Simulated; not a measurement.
**(NaBr)1(CaSe)3 [001] superlattice, started as rocksalt type: from the cell to its phonons**

Wanted: phonon frequencies of (NaBr)1(CaSe)3 [001] superlattice, started as rocksalt type and what follows from them.

Program: an electronic-structure code. Level of theory: DFT PBE, scalar-relativistic, plane waves, PAW. Results are calculated unless marked as measured.

The structure was built from a prototype and need not be the compound's stable phase.

## 1. The structure

The structure is tetragonal, space group P4/mmm (No. 123). Conventional cell: a = 4.195 Å, b = 4.195 Å, c = 11.865 Å, α = 90.00°, β = 90.00°, γ = 90.00°. Br has 2 Ca at 2.97 Å and 4 Na at 2.97 Å nearest. Ca has 5 Se at 2.97 Å and 1 Br at 2.97 Å nearest. Nearest to Ca lie 6 Se at 2.97 Å. Na has 2 Se at 2.97 Å and 4 Br at 2.97 Å nearest. Nearest to Se lie 5 Ca at 2.97 Å and 1 Na at 2.97 Å. Nearest to Se lie 6 Ca at 2.97 Å. Farther neighbours and most contacts between anions are not listed.

## 2. Relaxation

Harmonic phonons are second derivatives at a point where the forces vanish, and they are wanted at zero stress, so atoms and cell are relaxed first.

File input.yaml:

```yaml
crystal:
  lattice:
    - [2.96625, 2.96625, 0.0]
    - [-2.96625, 2.96625, 0.0]
    - [0.0, 0.0, 11.865]
  atoms:
    - { symbol: Br, position: [0.5, 0.5, 0.0] }
    - { symbol: Ca, position: [0.5, 0.5, 0.25] }
    - { symbol: Ca, position: [0.0, 0.0, 0.5] }
    - { symbol: Ca, position: [0.5, 0.5, 0.75] }
    - { symbol: Na, position: [0.0, 0.0, 0.0] }
    - { symbol: Se, position: [0.0, 0.0, 0.25] }
    - { symbol: Se, position: [0.5, 0.5, 0.5] }
    - { symbol: Se, position: [0.0, 0.0, 0.75] }
kpoints:
  mp_grid: { grid: [6, 6, 2] }
hamiltonian:
  xc: pbe
scf:
  occupations: { method: gaussian, width: 0.02 }
output:
  forces: true
  stress: true
  eigenvalues: true
relax:
  adjacent_minimum: "off"
  f_tol: 0.005
  max_steps: 80
  cell: { stress_tol: 0.05 }
```

The run is started by

```sh
> dft run input.yaml --threads 8 --pin off --max-ram 14336MiB --backend cpu --events-out ev --progress --plain --runs-dir out
```

Numbers of over 12 decimals in the logs are rounded to 6 here.

The log of the run:

```text
Engine: dft, aarch64-unknown-linux-gnu
Pseudopotentials: kind: paw
Pseudopotential: Br, paw, valence charge 7, recommended cutoff 420 eV (normal), Br.paw
Pseudopotential: Ca, paw, valence charge 10, recommended cutoff 420 eV (normal), Ca.paw
Pseudopotential: Na, paw, valence charge 9, recommended cutoff 420 eV (normal), Na.paw
Pseudopotential: Se, paw, valence charge 16, recommended cutoff 420 eV (normal), Se.paw
Functional definition: PBE
  parameter kappa = 0.804
  parameter beta = 0.066725
  exchange = pbe_x(kappa = kappa, mu = beta*pi^2/3)
  correlation = pbe_c(beta = beta)
Crystal: 8 atoms, lattice volume = 208.792 Å³
Basis set: ecut = 420 eV, 4043 PW (Γ), exchange–correlation on 60×60×160 points (8 copies of the dense FFT grid, shifted against one another)
Bands: 57, of which v1, the nominal top of the filled ones, is band 47 counted from 1 (46 counted from 0)
Symmetry: 16 space group operations
Space group: P4/mmm (ITA 123), of the structure as read, at distance tolerance 5.9e-5 Å
k-points: 20 of 72
Non-local potential: Br, projectors of the file, l = 0: 2, l = 1: 2, l = 2: 2
Non-local potential: Ca, projectors of the file, l = 0: 3, l = 1: 2, l = 2: 2
Non-local potential: Na, projectors of the file, l = 0: 3, l = 1: 2, l = 2: 1
Non-local potential: Se, projectors of the file, l = 0: 2, l = 1: 2, l = 2: 3, l = 3: 1
PAW form: soft (Blöchl's): semilocal exchange-correlation on the pseudo side does not see the compensation charge
PAW one-centre angular grid: Br, 110 points (default); XC on 64 Gauss nodes
PAW one-centre angular grid: Ca, 110 points (default); XC on 64 Gauss nodes
PAW one-centre angular grid: Na, 110 points (default); XC on 64 Gauss nodes
PAW one-centre angular grid: Se, 590 points (default); XC on 64 Gauss nodes
Initial density: superposition of atomic densities (neutral atoms: chi_scale 0, normalization atom), corrected by the library's trained network
Initial wavefunctions: pseudopotential atomic-orbital guess
Functional: x = pbe(κ = 0.804, μ = 0.219515), c = pbe(β = 0.066725)
SCF iter   1: F=—  HF=-26142.542552 eV  |F-HF|=—  |Δ(HF+E_count)|=         —  Δρ=7.83e-4  dr2=4.28e-3  ethr=1.77e-3  ⟨swp⟩=11.3  Hψ=6013  notcnv=0  defer=1
preconditioner: auto → Resta (q_TF=auto, 2.389 Å⁻¹)  ε∞=3.9  [insulator: Δε(μ)=2.290 eV  Ē_g=8.295 eV  σ=0.020 eV  W_gap=1.00  n_scr=56 (ndim 8)  ℏωp=14.1 eV  f_vac=0.011  D(μ)=0.00/eV (n_scr^D=0)  ε∞_Penn≈3.9]
SCF iter   2: F=—  HF=-26142.541576 eV  |F-HF|=—  |Δ(HF+E_count)|=   9.76e-4  Δρ=4.28e-4  dr2=8.83e-4  ethr=4.56e-6  ⟨swp⟩=2.7  Hψ=2387  notcnv=0  defer=66
SCF iter   3: F=—  HF=-26142.541545 eV  |F-HF|=—  |Δ(HF+E_count)|=   3.08e-5  Δρ=1.70e-4  dr2=9.08e-5  ethr=9.39e-7  ⟨swp⟩=2.0  Hψ=1871  notcnv=0  defer=66
SCF iter   4: F=—  HF=-26142.541651 eV  |F-HF|=—  |Δ(HF+E_count)|=   1.06e-4  Δρ=8.20e-5  dr2=2.28e-5  ethr=9.66e-8  ⟨swp⟩=2.0  Hψ=1962  notcnv=0  defer=66
SCF iter   5: F=—  HF=-26142.541659 eV  |F-HF|=—  |Δ(HF+E_count)|=   7.95e-6  Δρ=2.65e-5  dr2=2.41e-6  ethr=2.43e-8  ⟨swp⟩=2.0  Hψ=1321  notcnv=0  defer=66
SCF iter   6: F=—  HF=-26142.541660 eV  |F-HF|=—  |Δ(HF+E_count)|=   1.00e-6  Δρ=7.23e-6  dr2=1.78e-7  ethr=2.57e-9  ⟨swp⟩=2.0  Hψ=1960  notcnv=0  defer=66
SCF iter   7: F=-26142.541660 eV  HF=-26142.541660 eV  |F-HF|=9.56e-9  |Δ(HF+E_count)|=   5.18e-8  Δρ=1.87e-6  dr2=1.37e-8  ethr=1.06e-10  ⟨swp⟩=11.4  Hψ=5269  notcnv=0
SCF 1 converged in 7 iterations: F = -26142.541660 eV  dr2 = 1.37e-8
  greatest PAW one-centre occupation: 1.000 electrons in one spin orbital (limit 2), on the Se atom at site 6 (counted from 0), in its partial waves of l = 2
relax step   1: F+E_penalty+E_count = -26142.54166016 eV  Δ(F+E_penalty+E_count) = +0.000e0 eV  max|allowed force component| = 2.962e-1 eV/Å  Δτ_max = 0.0000 Å  P = +0.717 GPa  Ω = 208.792 Å³  (7 SCF iters, dr2 threshold 1.00e-7 eV, accepted)
Crystal: 8 atoms, lattice volume = 213.636 Å³
Basis set: ecut = 420 eV, 4141 PW (Γ), exchange–correlation on 60×60×160 points (8 copies of the dense FFT grid, shifted against one another)
Initial density: handed on by an earlier stage of this run
Initial wavefunctions: those handed on with the density
iter 1 solved again at ethr=1.38e-4 eV; its pass at ethr=3.10e-3 eV (dr2=1.30e-1 eV) is discarded
SCF iter   1: F=—  HF=-26142.593595 eV  |F-HF|=—  |Δ(HF+E_count)|=         —  Δρ=5.63e-3  dr2=1.23e-1  ethr=1.38e-4  ⟨swp⟩=2.6  Hψ=5822  notcnv=0
preconditioner: auto → Resta (q_TF=auto, 2.379 Å⁻¹)  ε∞=3.6  [insulator: Δε(μ)=2.297 eV  Ē_g=8.913 eV  σ=0.020 eV  W_gap=1.00  n_scr=56 (ndim 8)  ℏωp=14.4 eV  f_vac=0.017  D(μ)=0.00/eV (n_scr^D=0)  ε∞_Penn≈3.6]
SCF iter   2: F=—  HF=-26142.560038 eV  |F-HF|=—  |Δ(HF+E_count)|=   3.36e-2  Δρ=2.32e-3  dr2=1.74e-2  ethr=1.31e-4  ⟨swp⟩=3.7  Hψ=1929  notcnv=0
SCF iter   3: F=—  HF=-26142.554941 eV  |F-HF|=—  |Δ(HF+E_count)|=   5.10e-3  Δρ=7.46e-4  dr2=1.81e-3  ethr=1.85e-5  ⟨swp⟩=3.4  Hψ=1894  notcnv=0
SCF iter   4: F=—  HF=-26142.554566 eV  |F-HF|=—  |Δ(HF+E_count)|=   3.74e-4  Δρ=1.42e-4  dr2=7.88e-5  ethr=1.93e-6  ⟨swp⟩=2.2  Hψ=2110  notcnv=0
SCF iter   5: F=—  HF=-26142.554600 eV  |F-HF|=—  |Δ(HF+E_count)|=   3.39e-5  Δρ=7.64e-5  dr2=1.79e-5  ethr=8.38e-8  ⟨swp⟩=2.0  Hψ=2069  notcnv=0
SCF iter   6: F=—  HF=-26142.554605 eV  |F-HF|=—  |Δ(HF+E_count)|=   4.59e-6  Δρ=2.41e-5  dr2=2.08e-6  ethr=1.90e-8  ⟨swp⟩=2.0  Hψ=2059  notcnv=0
SCF iter   7: F=-26142.554606 eV  HF=-26142.554606 eV  |F-HF|=8.67e-8  |Δ(HF+E_count)|=   1.26e-6  Δρ=5.31e-6  dr2=7.64e-8  ethr=8.51e-10  ⟨swp⟩=9.6  Hψ=4691  notcnv=0
SCF 2 converged in 7 iterations: F = -26142.554606 eV  dr2 = 7.64e-8
relax step   2: F+E_penalty+E_count = -26142.55460591 eV  Δ(F+E_penalty+E_count) = -1.295e-2 eV  max|allowed force component| = 2.287e-1 eV/Å  Δτ_max = 0.0932 Å  P = -0.144 GPa  Ω = 213.636 Å³  energy of the carried Pulay correction = -2.109e-4 eV  (7 SCF iters, dr2 threshold 8.00e-7 eV, accepted)
Crystal: 8 atoms, lattice volume = 213.028 Å³
iter 1 solved again at ethr=2.16e-5 eV; its pass at ethr=3.10e-3 eV (dr2=2.03e-2 eV) is discarded
SCF iter   1: F=—  HF=-26142.575919 eV  |F-HF|=—  |Δ(HF+E_count)|=         —  Δρ=2.55e-3  dr2=2.04e-2  ethr=2.16e-5  ⟨swp⟩=3.6  Hψ=5094  notcnv=0
preconditioner: auto → Resta (q_TF=auto, 2.381 Å⁻¹)  ε∞=3.9  [insulator: Δε(μ)=2.319 eV  Ē_g=8.222 eV  σ=0.020 eV  W_gap=1.00  n_scr=56 (ndim 8)  ℏωp=13.9 eV  f_vac=0.013  D(μ)=0.00/eV (n_scr^D=0)  ε∞_Penn≈3.9]
SCF iter   2: F=—  HF=-26142.570302 eV  |F-HF|=—  |Δ(HF+E_count)|=   5.62e-3  Δρ=1.03e-3  dr2=2.34e-3  ethr=2.16e-5  ⟨swp⟩=3.0  Hψ=1905  notcnv=0
SCF iter   3: F=—  HF=-26142.569614 eV  |F-HF|=—  |Δ(HF+E_count)|=   6.88e-4  Δρ=2.76e-4  dr2=2.19e-4  ethr=2.49e-6  ⟨swp⟩=2.1  Hψ=1957  notcnv=0
SCF iter   4: F=—  HF=-26142.569718 eV  |F-HF|=—  |Δ(HF+E_count)|=   1.04e-4  Δρ=5.70e-5  dr2=9.32e-6  ethr=2.33e-7  ⟨swp⟩=2.0  Hψ=1960  notcnv=0
SCF iter   5: F=—  HF=-26142.569713 eV  |F-HF|=—  |Δ(HF+E_count)|=   5.67e-6  Δρ=2.69e-5  dr2=2.33e-6  ethr=8.51e-10  ⟨swp⟩=10.1  Hψ=5683  notcnv=0
SCF iter   6: F=-26142.569713 eV  HF=-26142.569713 eV  |F-HF|=1.56e-8  |Δ(HF+E_count)|=   1.31e-7  Δρ=9.08e-6  dr2=3.42e-7  ethr=8.51e-10  ⟨swp⟩=5.0  Hψ=4450  notcnv=0
SCF 3 converged in 6 iterations: F = -26142.569713 eV  dr2 = 3.42e-7
relax step   3: F+E_penalty+E_count = -26142.56971252 eV  Δ(F+E_penalty+E_count) = -1.511e-2 eV  max|allowed force component| = 5.651e-3 eV/Å  Δτ_max = 0.0327 Å  P = -0.027 GPa  Ω = 213.028 Å³  energy of the carried Pulay correction = -1.847e-4 eV  (6 SCF iters, dr2 threshold 8.00e-7 eV, accepted)
[...]
relax step   4: F+E_penalty+E_count = -26142.56983385 eV  Δ(F+E_penalty+E_count) = -1.213e-4 eV  max|allowed force component| = 1.226e-3 eV/Å  Δτ_max = 0.0016 Å  P = -0.004 GPa  Ω = 212.929 Å³  energy of the carried Pulay correction = -1.804e-4 eV  (5 SCF iters, dr2 threshold 1.39e-8 eV, accepted)
Basis set: ecut = 420 eV, 4141 PW (Γ), exchange–correlation on 60×60×162 points (8 copies of the dense FFT grid, shifted against one another)
Initial wavefunctions: pseudopotential atomic-orbital guess (no wavefunctions were taken with the density)
iter 1 solved again at ethr=2.70e-7 eV; its pass at ethr=3.10e-3 eV (dr2=2.54e-4 eV) is discarded
SCF iter   1: F=—  HF=-26142.561132 eV  |F-HF|=—  |Δ(HF+E_count)|=         —  Δρ=4.34e-4  dr2=1.01e-5  ethr=2.70e-7  ⟨swp⟩=3.6  Hψ=8826  notcnv=0
preconditioner: auto → Resta (q_TF=auto, 2.381 Å⁻¹)  ε∞=3.9  [insulator: Δε(μ)=2.320 eV  Ē_g=8.234 eV  σ=0.020 eV  W_gap=1.00  n_scr=56 (ndim 8)  ℏωp=13.9 eV  f_vac=0.014  D(μ)=0.00/eV (n_scr^D=0)  ε∞_Penn≈3.9]
SCF iter   2: F=—  HF=-26142.567777 eV  |F-HF|=—  |Δ(HF+E_count)|=   6.64e-3  Δρ=2.19e-4  dr2=2.31e-6  ethr=1.08e-8  ⟨swp⟩=2.0  Hψ=2080  notcnv=0
SCF iter   3: F=—  HF=-26142.569956 eV  |F-HF|=—  |Δ(HF+E_count)|=   2.18e-3  Δρ=3.58e-5  dr2=9.51e-8  ethr=2.46e-9  ⟨swp⟩=2.0  Hψ=1700  notcnv=0
SCF iter   4: F=—  HF=-26142.570012 eV  |F-HF|=—  |Δ(HF+E_count)|=   5.57e-5  Δρ=3.89e-6  dr2=6.50e-9  ethr=1.01e-10  ⟨swp⟩=2.0  Hψ=2060  notcnv=0
SCF iter   5: F=—  HF=-26142.570012 eV  |F-HF|=—  |Δ(HF+E_count)|=   5.55e-7  Δρ=1.02e-6  dr2=1.96e-9  ethr=6.91e-12  ⟨swp⟩=2.0  Hψ=2060  notcnv=0
SCF iter   6: F=—  HF=-26142.570012 eV  |F-HF|=—  |Δ(HF+E_count)|=   6.63e-9  Δρ=3.35e-7  dr2=3.97e-10  ethr=2.09e-12  ⟨swp⟩=2.0  Hψ=1460  notcnv=0
SCF iter   7: F=—  HF=-26142.570012 eV  |F-HF|=—  |Δ(HF+E_count)|=  5.20e-10  Δρ=1.58e-7  dr2=9.77e-11  ethr=1.00e-12  ⟨swp⟩=2.0  Hψ=1366  notcnv=0
SCF iter   8: F=-26142.570012 eV  HF=-26142.570012 eV  |F-HF|=7.28e-12  |Δ(HF+E_count)|=  4.00e-11  Δρ=4.94e-8  dr2=1.19e-11  ethr=1.00e-12  ⟨swp⟩=4.8  Hψ=3530  notcnv=0
SCF 5 converged in 8 iterations: F = -26142.570012 eV  dr2 = 1.19e-11
relax step   5: F+E_penalty+E_count = -26142.57001219 eV  Δ(F+E_penalty+E_count) = -1.783e-4 eV  max|allowed force component| = 1.241e-3 eV/Å  Δτ_max = 0.0000 Å  P = -0.004 GPa  Ω = 212.929 Å³  stress off target by 4.45e-2 GPa  SCF on the basis re-selected at this cell (its energy is not comparable with the rows above)  (8 SCF iters)
basis re-selected at this cell: Δ(F+E_penalty+E_count) = -1.783e-4 eV, ΔP = -0.001 GPa vs the last step (what re-selecting the basis moved, of the pressure what is left beyond the Pulay correction that the steps carried, after the strain that the cell walked since its last selection, with what the two solves' SCF thresholds leave and, on support functions, any second-order correction that the steps lacked; it is no measure of the basis error at this ecutwfc). The dense FFT grid was sized anew with the basis: this SCF ran on 30×30×81 points, the steps before it on 30×30×80, so part of this shift can come from that change (see relax.cell in the input reference). [rest of the remark cut]
SCF converged after 8 iterations
Free energy (F): -26142.570012 eV
Harris-Foulkes:  -26142.570012 eV  (|F-HF|=7.28e-12)
Internal energy: -26142.570012 eV  (E = F + TS)
E sigma→0 (E₀):  -26142.570012 eV
Fermi energy:    6.952699 eV
--- Per-component energies (eV) ---
  E_band       = -1817.683054
  E_kinetic    = 1448.708711
  E_local      = -12130.574065  (includes V_loc(G=0)·N_el)
  E_nonlocal   = -1414.112225
  E_hartree    = 5416.022930
  E_xc         = -1033.180667
  E_vxc        = -968.807111  (∫ρ·V_xc dr)
  E_paw        = -10817.018032  (= ΣΔE_a)
  E_vpaw       = 415.057376  (= ΣTr[D̂ρ^β])
  E_aug_tail   = -0.001867  (compensation charges beyond the density's cutoff)
  E_ewald      = -7612.414796
  E_smearing   = -0.000000  (= −TS)
  E_closure    = 0.000000  (closes the sum)
  Σ components = -26142.570012   (vs F -26142.570012, Δ=0.00e0)
--- Forces (eV/Å), atoms counted from 1 ---
  atom   1  Br    -0.00000000    -0.00000000     0.00000000
  atom   2  Ca     0.00000000    -0.00000000     0.00092788
  atom   3  Ca     0.00000000     0.00000000     0.00000000
  atom   4  Ca     0.00000000    -0.00000000    -0.00092788
  atom   5  Na     0.00000000     0.00000000     0.00000000
  atom   6  Se    -0.00000000     0.00000000    -0.00124101
  atom   7  Se    -0.00000000     0.00000000     0.00000000
  atom   8  Se    -0.00000000     0.00000000     0.00124101
  max |Σ_I F_I| component: 2.17e-19 eV/Å
--- Stress (GPa, compression-positive) ---
       -0.028431       0.000000       0.000000
       -0.000000      -0.028431       0.000000
        0.000000       0.000000       0.044491
  P = ⅓ Tr σ = -0.0041 GPa (-0.041 kbar)
--- Band table (eV; the first three rows and the last of 20) ---
  k-point 0: bands = [... 43 lower, 5.4653, 5.5702, 5.7933, 5.7933, 8.1119, 8.6492, 8.7813, 9.2444, ... 6 higher]
  k-point 1: bands = [... 43 lower, 5.5160, 5.5160, 5.7458, 5.7458, 8.1307, 8.5923, 9.2970, 9.5340, ... 6 higher]
  k-point 2: bands = [... 43 lower, 5.0363, 5.2964, 5.4337, 5.5397, 8.7201, 9.1541, 9.3349, 9.6723, ... 6 higher]
  k-point 19: bands = [... 43 lower, 4.6460, 4.6460, 4.7621, 4.9972, 8.5930, 8.5930, 9.5209, 9.5209, ... 6 higher]
--- Relaxed structure (4 steps of the walk, 4 accepted, 1 SCFs on fresh bases) ---
  F+E_penalty+E_count = -26142.57001219 eV   max|allowed force component| = 1.241e-3 eV/Å   (the final SCF, on the basis selected at the relaxed cell)
  cell:  # Å, volume = 212.9293 Å³
    - [2.977145, 2.977145, 0.0]
    - [-2.977145, 2.977145, 0.0]
    - [0.0, 0.0, 12.011725]
  atoms:
    - { symbol: Br, position: [0.500000, 0.500000, 0] }
    - { symbol: Ca, position: [0.500000, 0.500000, 0.255407] }
    - { symbol: Ca, position: [0, 0, 0.5] }
    - { symbol: Ca, position: [0.500000, 0.500000, 0.744593] }
    - { symbol: Na, position: [0, 0, 0] }
    - { symbol: Se, position: [0, 0, 0.250806] }
    - { symbol: Se, position: [0.500000, 0.500000, 0.5] }
    - { symbol: Se, position: [0, 0, 0.749194] }
```

Wall time 8.7 s (8 threads of Arm Neoverse V2, shared host); peak memory 0.93 GiB; 63 s of CPU time.

The steps of the relaxation:

```tsv
step	energy less that of the first step (eV)	largest force component (eV/Å)	pressure (GPa)	volume (Å³)
1	0.0000	0.2962	0.72	208.79
2	-0.0129	0.2287	-0.14	213.64
3	-0.0281	0.0057	-0.03	213.03
4	-0.0282	0.0012	0.00	212.93
5*	-0.0284	0.0012	0.00	212.93
```

Relaxation steps marked * repeat the geometry before them on a plane-wave basis chosen anew for their cell, so energy and pressure can jump there.

Forces are held to the 16 operations that the run works with; a distortion that breaks them can't arise in this run.

```tsv
conventional cell, symmetrised	before	after	change
a (Å)	4.195	4.210	+0.4 %
b (Å)	4.195	4.210	+0.4 %
c (Å)	11.865	12.012	+1.2 %
volume (Å³/atom)	26.10	26.62	+2.0 %
```

The atoms that moved most (Å, as changes of fractional coordinates times the final cell):

```tsv
atom	dx	dy	dz	length
Ca4	0.000	0.000	-0.065	0.065
Ca2	0.000	0.000	0.065	0.065
Se8	0.000	0.000	-0.010	0.010
Se6	0.000	0.000	0.010	0.010
```

The relaxed structure:

```cif
data_structure
_symmetry_space_group_name_H-M 'P 1'
_symmetry_Int_Tables_number 1
_cell_length_a 4.2103
_cell_length_b 4.2103
_cell_length_c 12.0117
_cell_angle_alpha 90.000
_cell_angle_beta 90.000
_cell_angle_gamma 90.000
_cell_volume 212.93
loop_
_atom_site_label
_atom_site_type_symbol
_atom_site_fract_x
_atom_site_fract_y
_atom_site_fract_z
_atom_site_occupancy
Br1 Br 0.50000 0.50000 0.00000 1
Ca2 Ca 0.50000 0.50000 0.25541 1
Ca3 Ca 0.00000 0.00000 0.50000 1
Ca4 Ca 0.50000 0.50000 0.74459 1
Na5 Na 0.00000 0.00000 0.00000 1
Se6 Se 0.00000 0.00000 0.25081 1
Se7 Se 0.50000 0.50000 0.50000 1
Se8 Se 0.00000 0.00000 0.74919 1
```

This step gave:

* pressure: -0.004123 GPa
* gap on the k-mesh: 2.319 eV
* volume per atom: 26.62 Å³
* direct gap on mesh: 2.319 eV

In this step the volume went from 26.10 to 26.62 Å³/atom.

## 3. Relaxing to small forces for the phonons

Phonons need a cell at rest on their own settings, so the relaxation is repeated with tight tolerances on forces and stress on the k mesh and occupations of the first response run.

File input.yaml:

```yaml
crystal:
  lattice:
    - [2.9771452125, 2.9771452125, 0.0]
    - [-2.9771452125, 2.9771452125, 0.0]
    - [0.0, 0.0, 12.0117250672]
  atoms:
    - { symbol: Br, position: [0.5, 0.5, 0.0] }
    - { symbol: Ca, position: [0.5, 0.5, 0.2554065807] }
    - { symbol: Ca, position: [0.0, 0.0, 0.5] }
    - { symbol: Ca, position: [0.5, 0.5, 0.7445934193] }
    - { symbol: Na, position: [0.0, 0.0, 0.0] }
    - { symbol: Se, position: [0.0, 0.0, 0.2508058538] }
    - { symbol: Se, position: [0.5, 0.5, 0.5] }
    - { symbol: Se, position: [0.0, 0.0, 0.7491941462] }
kpoints:
  mp_grid: { grid: [8, 8, 2] }
hamiltonian:
  xc: pbe
scf:
  occupations: { method: fixed }
output:
  forces: true
  stress: true
  eigenvalues: true
relax:
  adjacent_minimum: "off"
  f_tol: 0.001
  max_steps: 60
  cell: { stress_tol: 0.01 }
```

The log of the run:

```text
[...]
Crystal: 8 atoms, lattice volume = 212.929 Å³
Basis set: ecut = 420 eV, 4141 PW (Γ), exchange–correlation on 60×60×162 points (8 copies of the dense FFT grid, shifted against one another)
Bands: 57, of which v1, the nominal top of the filled ones, is band 47 counted from 1 (46 counted from 0)
Symmetry: 16 space group operations
[...]
k-points: 30 of 128
[...]
- [2.975923, 2.975923, 0.0]
    - [-2.975923, 2.975923, 0.0]
    - [0.0, 0.0, 12.021268]
  atoms:
    - { symbol: Br, position: [0.5, 0.5, 0] }
    - { symbol: Ca, position: [0.5, 0.5, 0.255470] }
    - { symbol: Ca, position: [0, 0, 0.500000] }
    - { symbol: Ca, position: [0.5, 0.5, 0.744530] }
    - { symbol: Na, position: [0, 0, 0] }
    - { symbol: Se, position: [0, 0, 0.250838] }
    - { symbol: Se, position: [0.5, 0.5, 0.500000] }
    - { symbol: Se, position: [0, 0, 0.749162] }
[key lines of the parts left out:]
SCF converged after 7 iterations
Free energy (F): -26142.571024 eV
Fermi energy:    5.793077 eV
P = ⅓ Tr σ = -0.0011 GPa (-0.011 kbar)
```

It took 12 s on 8 threads; peak memory 0.99 GiB; 89 s of CPU time.

Little changed from the start: no atom moved by 0.005 Å and no cell edge by 0.1 %.

This step gave:

```
pressure           : -0.001088 GPa
gap on the k-mesh  : 2.318 eV
direct gap on mesh : 2.318 eV
```

The largest force component left is 0.48 meV/Å and the pressure is -0.001 GPa, within the tolerances set. The cell now holds 26.62 Å³/atom.

[end of part 1 of 2]

[Logs are printed without paths, hosts, clocks, repeated set-up lines and the standing remarks that a program may print on its own settings, such as how far it seeks lower states.]

[Hosts, paths, dates, database ids (printed as entryN), source tags and the programs' standing remarks are cut or masked in the printed files.]
